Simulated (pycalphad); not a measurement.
Source of the numbers: pycalphad with the COST 507 light-alloy database (1999); pressure 1 atm. The data set is of 1999 and partly superseded. Amounts are mole fractions of atoms.

Question: Give the equilibrium state of Mg-14.79Al (wt.%) at 400 K.

Answer: hcp, fraction 0.695, with 1.5 Al wt.%; ALMG_GAMMA, fraction 0.305, with 44.0 Al wt.%.

Question: Give the equilibrium state of Mg-14.79Al (wt.%) at 750 K.

Answer: hcp, fraction 0.732, with 9.7 Al wt.%; liquid, fraction 0.268, with 28.5 Al wt.%.

Database names, with the compositions (at.%) that they take in these runs: ALMG_GAMMA: Mg 59 Al 40.
